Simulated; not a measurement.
# Quick settings and what they miss: GaCuSe₂ (P1, 4 atoms in the cell)

Self-consistent single point.

```
GaCuSe2
1.0
    3.77442     0.00000     0.00000
    0.00000     3.77442     0.00000
    0.00000     0.00000     5.26589
Ga Cu Se
1 1 2
Cartesian
  1.91619   1.84349   2.61827
 -0.01491  -0.00667   0.06590
 -0.04058   0.03790   2.58134
  1.91372   1.89971   0.00037
```

Method of the run: LDA (PW92), PAW files made with PBE (plane waves).

Base settings: basis.ecutwfc = 420 eV; kpoints.mp_grid.grid = 8 8 6; hamiltonian.xc = lda; hamiltonian.pseudopotentials = {kind: paw} (the program's default PAW files); scf.occupations.method = cold; scf.occupations.width = 0.1 eV.

Tight run (finer mesh or higher cutoff; not a proven limit): basis.ecutwfc: 420 eV → 590 eV; kpoints.mp_grid.grid: 8 8 6 → 11 11 9; scf.convergence.dr2_threshold: default (1e-07 eV) → 1e-09 eV. It gave Fermi level (on the code's own zero) 10.15 eV; pressure -6.04 GPa; largest force (vector length) 0.297 eV/Å.

Quick runs, as changes from the base:
- A: the base itself
- B: basis.ecutwfc: 420 eV → 335 eV; kpoints.mp_grid.grid: 8 8 6 → 2 2 2
- C: basis.ecutwfc: 420 eV → 295 eV; kpoints.mp_grid.grid: 8 8 6 → 8 8 8; scf.occupations.method: cold → gaussian; scf.occupations.width: 0.1 eV → 0.5 eV
- D: kpoints.mp_grid.grid: 8 8 6 → 4 4 4; scf.occupations.method: cold → fermi_dirac; scf.occupations.width: 0.1 eV → 0.136 eV; kpoints.mp_grid.shift: default → 0.5 0.5 0.5
- E: basis.ecutwfc: 420 eV → 295 eV; kpoints.mp_grid.grid: 8 8 6 → 4 4 4; hamiltonian.xc: lda → pbesol; scf.convergence.dr2_threshold: default (1e-07 eV) → 0.0001 eV [PBEsol]
- F: basis.ecutwfc: 420 eV → 210 eV; kpoints.mp_grid.grid: 8 8 6 → 4 4 4; scf.convergence.dr2_threshold: default (1e-07 eV) → 0.0001 eV

Energies are extrapolated to zero smearing width, which holds to low order in the width alone.

Dashes: energy of E, another energy zero.

† marks runs with another functional, U, potentials or spin treatment: their distance from the tight run is not a convergence error alone.

The count of work is k-points × plane waves × bands × iterations; it is no time. 

Pressures in the table are the program's without its Pulay estimate, at a fixed set of plane waves; the tight run's value above holds the estimate.

The starting cell comes from a database of computed structures (which also holds hypothetical and non-ambient phases and stackings), without a prior relaxation at this level. Its atoms were displaced at random from the sites of space group no. 123. Spin polarisation is off. In the base run, with a pressure of about -6 GPa the cell is away from its equilibrium volume at this level. The run gives no clean gap (levels at the Fermi energy touch, overlap or are partly filled at this smearing), which alone does not show that the compound is a metal.

```
run  energy less tight (meV/atom)  pressure less tight (GPa)  largest miss in a force vector (eV/Å)  count of work / tight
---  ----------------------------  -------------------------  -------------------------------------  ---------------------
A                             4.0                       0.07                                  0.008                   0.18
B                           226.1                       1.95                                  0.166                 0.0049
C                            90.9                      -7.66                                  0.024                   0.13
D                           -10.2                       0.00                                  0.038                  0.027
E†                              –                      -5.38                                  0.098                  0.011
F                          3877.7                    -170.18                                  0.095                 0.0098
```

Among the runs at the tight run's level, the energy misses run from 4.0 to 3877.7 meV/atom.

Keys are those of the program.
